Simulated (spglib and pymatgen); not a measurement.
## Rb2LiCeBr6: one structure

```
CELL_PARAMETERS angstrom
      0.00000     5.64445     5.64445
      5.64445     0.00000     5.64445
      5.64445     5.64445     0.00000
ATOMIC_POSITIONS crystal
  Rb 0.75000 0.75000 0.75000
  Rb 0.25000 0.25000 0.25000
  Li 0.50000 0.50000 0.50000
  Ce 0.00000 0.00000 0.00000
  Br 0.74366 0.25634 0.25634
  Br 0.25634 0.74366 0.74366
  Br 0.25634 0.74366 0.25634
  Br 0.74366 0.25634 0.74366
  Br 0.25634 0.25634 0.74366
  Br 0.74366 0.74366 0.25634
```

Task: Give the reciprocal lattice vectors (with 2π) and the volume of the Brillouin zone.

Result: rows in 1/Å:
```
-0.5566   0.5566   0.5566
 0.5566  -0.5566   0.5566
 0.5566   0.5566  -0.5566
```

Zone volume 0.6897 Å⁻³.

Task: Reduce the Γ-centred 5×5×5 Monkhorst–Pack mesh by symmetry and time reversal: how many points are left?

Result: 10 of 125.

Task: Which high-symmetry points and path would a band plot use?

Result: One answer among several that fit: the path of Hinuma et al. (seekpath, lattice type cF2): Γ–X, X–U, K–Γ, Γ–L, L–W, W–X.

```json
[
 {"point": "Γ", "k1": "0.0000", "k2": "0.0000", "k3": "0.0000"},
 {"point": "X", "k1": "0.5000", "k2": "0.0000", "k3": "0.5000"},
 {"point": "U", "k1": "0.6250", "k2": "0.2500", "k3": "0.6250"},
 {"point": "K", "k1": "0.3750", "k2": "0.3750", "k3": "0.7500"},
 {"point": "L", "k1": "0.5000", "k2": "0.5000", "k3": "0.5000"},
 {"point": "W", "k1": "0.5000", "k2": "0.2500", "k3": "0.7500"}
]
```

Coordinates from mp-1110712 of the Materials Project (computed, not measured). By spglib and pymatgen, symprec 0.01 Å.
